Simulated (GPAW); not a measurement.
## Input and output of a self-consistent single point for CsI (Pmmn, 4 atoms in the cell) (GPAW)

Computed with PBEsol, GPAW PAW datasets PBEsol (made by gpaw-setup) (plane waves; GPAW).

The input file:

```python
from ase import Atoms
from ase.units import GPa
from gpaw import GPAW, PW

atoms = Atoms(['Cs', 'Cs', 'I', 'I'],
              cell=[[5.525420, 0.000000, 0.000000],
                    [0.000000, 7.833050, 0.000000],
                    [0.000000, 0.000000, 5.491370]],
              scaled_positions=[[0.000000, 0.000000, 0.241820],
                                [0.500000, 0.500000, 0.758180],
                                [0.000000, 0.500000, 0.262350],
                                [0.500000, 0.000000, 0.737650]],
              pbc=True)

calc = GPAW(mode=PW(600),
            xc='PBEsol',
            kpts=(3, 3, 3),
            occupations={'name': 'methfessel-paxton', 'width': 0.02, 'order': 0},
            nbands=-8,
            convergence={'density': 1e-05, 'energy': 1e-05, 'bands': -6},
            symmetry={'symmorphic': False, 'tolerance': 0.0005},
            maxiter=120)

atoms.calc = calc

energy = atoms.get_potential_energy()
print('Energy (eV):', round(energy, 6))
forces = atoms.get_forces()
print('Forces (eV/Ang):')
print(forces.round(5))
stress = atoms.get_stress()
print('Stress (GPa, Voigt):', (stress / GPa).round(4))
```

Output, abridged:

```
Input parameters:
  convergence: {bands: -6,
                density: 1e-05,
                energy: 1e-05}
  kpts: [3 3 3]
  maxiter: 120
  mode: {ecut: 600.0,
         name: pw}
  nbands: -8
  occupations: {name: methfessel-paxton,
                order: 0,
                width: 0.02}
  symmetry: {symmorphic: False,
             tolerance: 0.0005}
  xc: PBEsol

species:
  Cs:
    name: Caesium
    Z: 55.0
    valence: 9
    core: 46
    charge: 0.0
    file: Cs.PBEsol.gz

    # Using partial waves for Cs as LCAO basis

  I:
    name: Iodine
    Z: 53.0
    valence: 7
    core: 46
    charge: 0.0
    file: I.PBEsol.gz

    # Using partial waves for I as LCAO basis

Reference energy: -810350.139471  # eV

Spin-paired calculation

Convergence criteria:
 Maximum [total energy] change in last 3 cyles: 1e-05 eV / valence electron
 Maximum integral of absolute [dens]ity change: 1e-05 electrons / valence electron
 Maximum integral of absolute [eigenst]ate change: 4e-08 eV^2 / valence electron
 Maximum number of scf [iter]ations: 120

Symmetries present (total): 8
Symmetries with fractional translations: 4
27 k-points: 3 x 3 x 3 Monkhorst-Pack grid
8 k-points in the irreducible part of the Brillouin zone
       k-points in crystal coordinates                weights
   0:     0.00000000    0.00000000    0.00000000          1/27
   1:     0.00000000    0.00000000    0.33333333          2/27
   2:     0.00000000    0.33333333    0.00000000          2/27
   [... 5 lines left out ...]

Wave functions: Plane wave expansion
  Cutoff energy: 600.000 eV
  Number of coefficients (min, max): 7893, 7960
  Pulay-stress correction: 0.000000 eV/Ang^3 (de/decut=0.000000)

Occupation numbers: Methfessel-Paxton:
  width: 0.0200  # eV
  order: 0

Eigensolver

Densities:
  Coarse grid: 32*48*32 grid
  Fine grid: 64*96*64 grid
  Total Charge: 0.000000

Density mixing:
  Method: separate
  Backend: pulay
  Linear mixing parameter: 0.05
  old densities: 5
  Damping of long wavelength oscillations: 50

Hamiltonian:
  XC and Coulomb potentials evaluated on a 64*96*64 grid
  External potential:
    NoExternalPotential

XC parameters: PBEsol with 2 nearest neighbor stencil

Number of atoms: 4
Number of atomic orbitals: 18
Number of bands in calculation: 24
Number of valence electrons: 32
Bands to converge: 18

Density initialized from atomic densities
  18 bands from LCAO basis set
  6 bands from random numbers

Atomic positions and initial magnetic moments

Positions:
   0 Cs     0.000000    0.000000    1.327923    ( 0.0000,  0.0000,  0.0000)
   1 Cs     2.762710    3.916525    4.163447    ( 0.0000,  0.0000,  0.0000)
   2 I      0.000000    3.916525    1.440661    ( 0.0000,  0.0000,  0.0000)
   3 I      2.762710    0.000000    4.050709    ( 0.0000,  0.0000,  0.0000)

Unit cell:
           periodic     x           y           z      points  spacing
  1. axis:    yes    5.525420    0.000000    0.000000    32     0.1727
  2. axis:    yes    0.000000    7.833050    0.000000    48     0.1632
  3. axis:    yes    0.000000    0.000000    5.491370    32     0.1716

  Lengths:   5.525420   7.833050   5.491370
  Angles:   90.000000  90.000000  90.000000

Effective grid spacing dv^(1/3) = 0.1691

     iter     time        total  log10-change:
                         energy   eigst   dens
iter:   1 --:--:--   -11.832633   -0.21
iter:   2 --:--:--   -11.765970   -0.42  -1.24
iter:   3 --:--:--   -11.441311   -1.12  -1.27
iter:   4 --:--:--   -11.427017   -2.11  -1.55
iter:   5 --:--:--   -11.439445   -1.38  -1.63
iter:   6 --:--:--   -11.426707   -1.45  -2.00
iter:   7 --:--:--   -11.425271   -2.56  -2.35
iter:   8 --:--:--   -11.425804   -3.26  -2.45
iter:   9 --:--:--   -11.425700   -4.03  -3.05
iter:  10 --:--:--   -11.425816c  -4.63  -2.94
iter:  11 --:--:--   -11.425831c  -5.31  -3.49
iter:  12 --:--:--   -11.425831c  -5.98  -3.92
iter:  13 --:--:--   -11.425829c  -6.56  -3.94
iter:  14 --:--:--   -11.425830c  -6.91  -3.94
iter:  15 --:--:--   -11.425830c  -7.67c -4.10
iter:  16 --:--:--   -11.425830c  -7.85c -4.10
iter:  17 --:--:--   -11.425830c  -8.29c -4.36
iter:  18 --:--:--   -11.425830c  -8.81c -4.61
iter:  19 --:--:--   -11.425830c  -8.67c -4.55
iter:  20 --:--:--   -11.425830c  -8.94c -4.65
iter:  21 --:--:--   -11.425830c  -8.86c -4.76
iter:  22 --:--:--   -11.425830c -10.19c -5.24c

Converged after 22 iterations.

Dipole moment: (0.000000, 0.000000, 0.000000) |e|*Ang

Energy contributions relative to reference atoms: (reference = -810350.139471)

Kinetic:        +11.618567
Potential:      -11.689789
External:        +0.000000
XC:             -11.262545
Entropy (-ST):   +0.000000
Local:           -0.092063
SIC:             +0.000000
--------------------------
Free energy:    -11.425830
Extrapolated:   -11.425830

Showing only first 2 kpts
 Kpt  Band  Eigenvalues  Occupancy
  0    14      0.58332    2.00000
  0    15      0.58871    2.00000
  0    16      4.37538    0.00000
  0    17      5.00480    0.00000

  1    14      0.34538    2.00000
  1    15      0.50026    2.00000
  1    16      5.49486    0.00000
  1    17      6.03861    0.00000

Fermi level: 2.09621

Gap: 3.787 eV
Transition (v -> c):
  (s=0, k=0, n=15, [0.00, 0.00, 0.00]) -> (s=0, k=0, n=16, [0.00, 0.00, 0.00])
No difference between direct/indirect transitions
Energy (eV): -11.42583

Forces in eV/Ang:
  0 Cs    0.00000    0.00000   -0.00104
  1 Cs    0.00000    0.00000    0.00104
  2 I     0.00000    0.00000   -0.02495
  3 I     0.00000    0.00000    0.02495

Stress tensor:
     0.003115     0.000000     0.000000
     0.000000     0.003611     0.000000
     0.000000     0.000000     0.002959
Stress (GPa, Voigt): [0.4991 0.5786 0.474  0.     0.     0.    ]
```

The run converged in 22 iterations. GPAW prints stress with tension positive.

The starting cell comes from a database of computed structures (which also holds hypothetical and non-ambient phases and stackings), without a prior relaxation at this level. Spin-orbit coupling is off.

Cost on one core of a shared machine: roughly 50 s.
